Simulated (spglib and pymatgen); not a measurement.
```
CELL_PARAMETERS angstrom
     -3.79575     3.79575     3.79575
      3.79575    -3.79575     3.79575
      3.79575     3.79575    -3.79575
ATOMIC_POSITIONS crystal
  Na 0.00000 0.00000 0.00000
  Sr 0.50000 0.00000 0.00000
  Sr 0.00000 0.00000 0.50000
  Sr 0.00000 0.50000 0.00000
  Sr 0.50000 0.50000 0.50000
  B  0.50000 0.00000 0.50000
  B  0.00000 0.50000 0.50000
  B  0.50000 0.50000 0.00000
  N  0.00000 0.67754 0.67754
  N  0.00000 0.32246 0.32246
  N  0.67754 0.00000 0.67754
  N  0.32246 0.00000 0.32246
  N  0.67754 0.67754 0.00000
  N  0.32246 0.32246 0.00000
```

### Question
Write the same structure as an XYZ file.

### Answer

```xyz
14
Lattice="-3.7957 3.7957 3.7957 3.7957 -3.7957 3.7957 3.7957 3.7957 -3.7957" Properties=species:S:1:pos:R:3 pbc="T T T"
Na     0.0000     0.0000     0.0000
Sr    -1.8979     1.8979     1.8979
Sr     1.8979     1.8979    -1.8979
Sr     1.8979    -1.8979     1.8979
Sr     1.8979     1.8979     1.8979
B      0.0000     3.7957     0.0000
B      3.7957     0.0000     0.0000
B      0.0000     0.0000     3.7957
N      5.1435     0.0000     0.0000
N      2.4480     0.0000     0.0000
N      0.0000     5.1435     0.0000
N      0.0000     2.4480     0.0000
N      0.0000     0.0000     5.1435
N      0.0000     0.0000     2.4480
```

Coordinates from mp-10811 of the Materials Project (computed, not measured). By spglib and pymatgen, symprec 0.01 Å.
